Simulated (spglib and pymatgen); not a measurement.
Space group Amm2 (No. 38); a = 4.1771 Å, b = 3.7408 Å, c = 10.2176 Å, α = β = γ = 90.00°

```csv
atom,site,symmetry,x,y,z
Gd,2b,mm2,0.5000,0.5000,0.6400
Dy,2a,mm2,0.0000,0.0000,0.8620
Ni,2a,mm2,0.0000,0.0000,0.5695
Ni,2b,mm2,0.5000,0.5000,0.9285
```

Task: Expand the sites to the full conventional cell.

Result: 8 atoms, in fractional coordinates:

```json
[
 {"atom": "Gd", "x": "0.5000", "y": "0.0000", "z": "0.1400"},
 {"atom": "Gd", "x": "0.5000", "y": "0.5000", "z": "0.6400"},
 {"atom": "Dy", "x": "0.0000", "y": "0.0000", "z": "0.8620"},
 {"atom": "Dy", "x": "0.0000", "y": "0.5000", "z": "0.3620"},
 {"atom": "Ni", "x": "0.0000", "y": "0.0000", "z": "0.5695"},
 {"atom": "Ni", "x": "0.0000", "y": "0.5000", "z": "0.0695"},
 {"atom": "Ni", "x": "0.5000", "y": "0.0000", "z": "0.4285"},
 {"atom": "Ni", "x": "0.5000", "y": "0.5000", "z": "0.9285"}
]
```

Structure: Materials Project mp-1224615, relaxed with DFT. Analysis: spglib and pymatgen, 0.01 Å.
